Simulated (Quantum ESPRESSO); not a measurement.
Field gradients of K3LuF6 from the PAW reconstruction of the field gradient on a scalar-relativistic PBE ground state (a modified build of Quantum ESPRESSO, JTH datasets). The input of pw.x:

```
&CONTROL
  calculation = 'scf'
  prefix = 'x'
  pseudo_dir = './pseudo'
  outdir = './out'
  tprnfor = .true.
/
&SYSTEM
  ibrav = 0
  nat = 10
  ntyp = 3
  ecutwfc = 45
  ecutrho = 180
  occupations = 'fixed'
  nbnd = 51
/
&ELECTRONS
  conv_thr = 1e-11
/
ATOMIC_SPECIES
K 39.098 K.GGA_PBE-JTH.UPF
Lu 174.967 Lu.GGA_PBE-JTH.UPF
F 18.998 F.GGA_PBE-JTH.UPF
CELL_PARAMETERS angstrom
    0.000000000000     4.649280000000     4.649280000000
    4.649280000000     0.000000000000     4.649280000000
    4.649280000000     4.649280000000     0.000000000000
ATOMIC_POSITIONS crystal
K      0.250000000000     0.250000000000     0.250000000000
K      0.750000000000     0.750000000000     0.750000000000
K      0.500000000000     0.500000000000     0.500000000000
Lu     0.000000000000     0.000000000000     0.000000000000
F      0.772680000000     0.227320000000     0.227320000000
F      0.227320000000     0.772680000000     0.772680000000
F      0.227320000000     0.772680000000     0.227320000000
F      0.772680000000     0.227320000000     0.772680000000
F      0.227320000000     0.227320000000     0.772680000000
F      0.772680000000     0.772680000000     0.227320000000
K_POINTS automatic
4 4 4 0 0 0
```
Geometry: a computed entry of the Materials Project; it was not checked against measured cells. It is K3LuF6 in Fm-3m; whether this form has been observed was not checked. Stability against distortions was not tested. Forces on the atoms reach 1.02 eV/Å at this level. The run has no spin polarisation.

Vzz is the sum of three terms, each taken along its main axis: the smooth valence density, the ions (nucleus and frozen core) with the augmentation charges of all other spheres, and the all-electron minus smooth density in the atom's own sphere. The split hangs on the datasets.  Cores are frozen. Against all-electron runs on small test molecules, this scheme's |Vzz| missed by −6 to +4 % (−29 % in KF) on F.

```tsv
site	smooth valence density	ions and other spheres	own sphere	Vzz (a.u.)
F (atoms 5, 6, 7, 8, 9, 10)	-0.439	0.461	___	___
```

**Question.** Some entries are withheld; supply them.

**Answer.** 
- F (atoms 5, 6, 7, 8, 9, 10), own sphere: -0.001
- F (atoms 5, 6, 7, 8, 9, 10), Vzz (a.u.): 0.021
